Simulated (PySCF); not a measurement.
Gas-phase reaction: AlH3 + F2 + H2O = AlF2OH + 4 H

Method: PySCF energies (xtb for GFN2) plus ideal-gas RRHO corrections (1 bar). † marks an energy on the PBE0/def2-TZVP geometry and frequencies; other levels use their own. CCSD(T) freezes the core. Open shells (unrestricted): H (multiplicity 2); the rest are closed-shell singlets. GFN2 has no spin-polarisation term. AlH3, AlF2OH: computed as isolated molecules; such fragments, hydroxides, amides, oligomers or adducts are transient or little studied in the gas. CCSD(T) isn't extrapolated to the basis-set limit.

CCSD(T)/def2-SVP† gives ΔH°(298 K) = -153 kJ.

Problem. What do GFN2-xTB, ωB97X-V/def2-TZVP†, ωB97M-V/def2-TZVP† give?

Solution. GFN2-xTB: 151 kJ; ωB97X-V/def2-TZVP†: -142 kJ; ωB97M-V/def2-TZVP†: -146 kJ. For scale, ΔH°(298 K) is -153 kJ at this level, -146 kJ at ωB97M-V/def2-TZVP†, and runs from -385 to 151 kJ over the 20 levels computed.
